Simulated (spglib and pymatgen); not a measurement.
GdAl in Pm-3m

```cif
data_AlGd
_chemical_formula_sum 'Gd1 Al1'
_space_group_name_H-M_alt 'Pm-3m'
_space_group_IT_number 221
_space_group_name_Hall '-P 4 2 3'
_cell_length_a 3.62796
_cell_length_b 3.62796
_cell_length_c 3.62796
_cell_angle_alpha 90.000
_cell_angle_beta 90.000
_cell_angle_gamma 90.000
loop_
_atom_site_label
_atom_site_type_symbol
_atom_site_symmetry_multiplicity
_atom_site_Wyckoff_symbol
_atom_site_fract_x
_atom_site_fract_y
_atom_site_fract_z
_atom_site_occupancy
Gd1 Gd 1 a 0.00000 0.00000 0.00000 1
Al1 Al 1 b 0.50000 0.50000 0.50000 1
```

Describe the stacking of atomic layers parallel to (001) and the surface mesh of an ideal cut.

Surface mesh 3.628 Å × 3.628 Å, angle 90.0°, area 13.16 Å². The stacking repeats (up to a lateral shift) every 3.628 Å. Layers (atoms within 0.1 Å grouped), per mesh:

| layer | height (Å) | atoms | gap to next (Å) |
|---|---|---|---|
| 1 | 0.00 | Al | 1.81 |
| 2 | 1.81 | Gd | 1.81 |

Coordinates from mp-12753 of the Materials Project (computed, not measured). Analysis: spglib and pymatgen, 0.01 Å.
